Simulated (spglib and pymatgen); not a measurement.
This cell was written in a non-standard basis with a shifted origin.

```
KDy(PO3)4
1.0
    7.81466    -6.31608    -9.86123
    3.82629     0.00000    -9.86123
   11.80303     0.00000    -9.86123
Dy K O P
2 2 24 8
Cartesian
 18.40436  -2.78779 -22.85902
 12.50285  -6.06457 -17.92841
 10.58970  -5.19295 -12.99779
 16.49122  -3.65941 -17.92841
 10.60627  -0.41421 -14.58644
 11.57032  -4.45145 -16.52417
 12.58535  -1.73553 -12.15663
 13.99735  -1.10898 -14.55192
 14.49850  -0.80075 -17.08724
  8.38436  -3.74152 -11.64976
 16.42433  -5.94962 -19.81387
  5.26891  -1.42731  -6.51305
  8.69312  -2.12208  -9.65582
 20.38439  -5.94962 -25.90417
  6.89354  -5.11085  -9.41521
 13.43538  -4.45145 -19.33265
 12.79505  -3.74152 -14.34582
  6.68091  -0.80075  -8.90834
 10.65659  -2.90274 -11.11232
 10.57314  -0.41421 -11.40915
 19.33690  -4.40092 -24.26326
 10.52282  -2.90274 -14.88326
 14.28587  -5.11085 -16.58038
 12.48629  -2.12208 -16.33976
 17.47183  -4.40092 -21.45478
  8.59406  -1.73553 -13.83895
 15.91050  -1.42731 -19.48254
  7.18206  -1.10898 -11.44366
  9.24369  -3.39161 -10.47036
  7.65366  -0.92960 -10.02562
  9.56680  -1.60668 -14.95623
 11.61261  -1.60668 -11.03935
 18.97150  -5.46076 -25.26220
 13.52575  -0.92960 -15.96997
 11.93572  -3.39161 -15.52522
 17.83723  -5.46076 -20.45584
```

Problem. Find the space group, the conventional cell and the occupied Wyckoff positions.

Solution. Monoclinic, point group 2/m, Pearson symbol mS72; the primitive cell holds 36 atoms. Sites, in one of the equivalent choices of origin:

Space group C2/c (No. 15); a = 7.977 Å, b = 12.632 Å, c = 10.578 Å, α = 90.00°, β = 111.21°, γ = 90.00°

| atom | site | symmetry | x | y | z |
|---|---|---|---|---|---|
| K | 4e | 2 | 0.0000 | 0.1893 | 0.7500 |
| Dy | 4e | 2 | 0.0000 | 0.1203 | 0.2500 |
| P | 8f | 1 | 0.0458 | 0.3319 | 0.4937 |
| P | 8f | 1 | 0.2765 | 0.0268 | 0.0514 |
| O | 8f | 1 | 0.0486 | 0.2480 | 0.1076 |
| O | 8f | 1 | 0.2891 | 0.1958 | 0.3867 |
| O | 8f | 1 | 0.0752 | 0.4324 | 0.4111 |
| O | 8f | 1 | 0.2089 | 0.0370 | 0.1647 |
| O | 8f | 1 | 0.3516 | 0.4874 | 0.0924 |
| O | 8f | 1 | 0.3999 | 0.1294 | 0.0588 |

Coordinates from mp-6479 of the Materials Project (computed, not measured). (spglib and pymatgen; tolerance 0.01 Å.)
